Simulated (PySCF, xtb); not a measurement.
C4H7BO, SMILES CC1=CB(O)C1. The values are those of a single conformer.

Harmonic wavenumbers (cm⁻¹) from GFN2-xTB (xtb 6.7.1) at its own minimum, in rising order: 56, 122, 249, 386, 387, 426, 534, 620, 752, 806, 890, 895, 951, 978, 999, 1065, 1091, 1117, 1180, 1288, 1387, 1413, 1467, 1470, 1473, 1660, 2969, 2990, 2992, 3005, 3030, 3062, 3590.

Question: What does PySCF with PBE-D3(BJ)/def2-SVP give at its own minimum? (Estimate from the structure and the level; the computed values follow.)

Answer: 54, 170, 265, 401, 407, 439, 511, 602, 701, 800, 884, 892, 902, 947, 957, 1060, 1069, 1085, 1133, 1260, 1328, 1362, 1389, 1390, 1454, 1590, 2954, 2966, 3014, 3025, 3072, 3115, 3723. Paired by order, the mean absolute difference is 35 cm⁻¹ and the zero-point energies are 64.8 and 64.2 kcal/mol.
